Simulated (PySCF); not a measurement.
Gas-phase reaction: CF₄ + C₃H₆ (cyclic) = CH₃CF₃ + CH₂CHF

Computed with PySCF and rigid-rotor harmonic-oscillator thermochemistry at 1 bar. † marks an energy on the PBE0/def2-TZVP geometry and frequencies; other levels use their own. CCSD(T) freezes the core. 6-31G* has spherical d functions here. All species are closed-shell singlets. CCSD(T) isn't extrapolated to the basis-set limit.

CCSD(T)/def2-TZVPP† gives ΔH°(298 K) = -12 kJ.

Problem. What do PBE/def2-SVP, HF/6-31G*, PBE/def2-TZVP† give?

Solution. PBE/def2-SVP: 6 kJ; HF/6-31G*: 2 kJ; PBE/def2-TZVP†: -12 kJ. For scale, ΔH°(298 K) is -12 kJ at this level, -10 kJ at ωB97M-V/def2-TZVP†, and runs from -42 to 21 kJ over the 20 levels computed.
